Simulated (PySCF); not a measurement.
Gas-phase reaction: 3 CH3NH2 + 2 C3H6 (cyclic) ⇌ 3 (CH3)3N

Method: PySCF energies plus ideal-gas RRHO corrections (1 bar). † marks an energy on the PBE0/def2-TZVP geometry and frequencies; other levels use their own. MP2 freezes the core. 6-31G* has spherical d functions here. All species are closed-shell singlets. B3LYP is the form with VWN-RPA correlation. MP2 isn't extrapolated to the basis-set limit.

MP2/def2-TZVPP† gives ΔH°(298 K) = -121 kJ.

What do B3LYP/def2-TZVP†, B3LYP/6-31G*, LDA/def2-TZVP† give?

B3LYP/def2-TZVP†: -102 kJ; B3LYP/6-31G*: -182 kJ; LDA/def2-TZVP†: -191 kJ. For scale, ΔH°(298 K) is -121 kJ at this level, -125 kJ at ωB97M-V/def2-TZVP†, and runs from -298 to -90 kJ over the 19 levels computed.
